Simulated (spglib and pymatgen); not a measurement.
Space group P4/mbm (No. 127); a = b = 8.341 Å, c = 6.251 Å, α = β = γ = 90.00°

```json
[
 {"atom": "Cs", "site": "4h", "symmetry": "m.2m", "x": "0.3075", "y": "0.1925", "z": "0.5000"},
 {"atom": "Cs", "site": "2a", "symmetry": "4/m..", "x": "0.0000", "y": "0.0000", "z": "0.0000"},
 {"atom": "Ge", "site": "2d", "symmetry": "m.mm", "x": "0.0000", "y": "0.5000", "z": "0.0000"},
 {"atom": "F", "site": "2b", "symmetry": "4/m..", "x": "0.5000", "y": "0.5000", "z": "0.5000"},
 {"atom": "F", "site": "8k", "symmetry": "..m", "x": "0.1080", "y": "0.3920", "z": "0.2065"},
 {"atom": "F", "site": "4g", "symmetry": "m.2m", "x": "0.3467", "y": "0.1533", "z": "0.0000"}
]
```

Q: Describe the stacking of atomic layers parallel to (100) and the surface mesh of an ideal cut.

A: Surface mesh 6.251 Å × 8.341 Å, angle 90.0°, area 52.14 Å². The stacking repeats (up to a lateral shift) every 8.341 Å. Layers (atoms within 0.1 Å grouped), per mesh:

| layer | height (Å) | atoms | formal charge | gap to next (Å) |
|---|---|---|---|---|
| 1 | 0.00 | Cs | +1 | 0.33 |
| 2 | 0.33 | F | -1 | 0.38 |
| 3 | 0.70 | F2 | -2 | 0.90 |
| 4 | 1.61 | Cs F Ge | +4 | 0.90 |
| 5 | 2.51 | F2 | -2 | 0.38 |
| 6 | 2.88 | F | -1 | 0.33 |
| 7 | 3.21 | Cs | +1 | 0.96 |
| 8 | 4.17 | Cs | +1 | 0.33 |
| 9 | 4.50 | F | -1 | 0.38 |
| 10 | 4.88 | F2 | -2 | 0.90 |
| 11 | 5.78 | Cs F Ge | +4 | 0.90 |
| 12 | 6.68 | F2 | -2 | 0.38 |
| 13 | 7.06 | F | -1 | 0.33 |
| 14 | 7.38 | Cs | +1 | 0.96 |

With formal charges Cs +1, Ge +4, F -1: the layers are charged, but a repeat unit that starts at layer 1 has no dipole, Tasker type II (non-polar for that cut).

Coordinates from mp-17973 of the Materials Project (computed, not measured). Analysis: spglib and pymatgen, 0.01 Å.
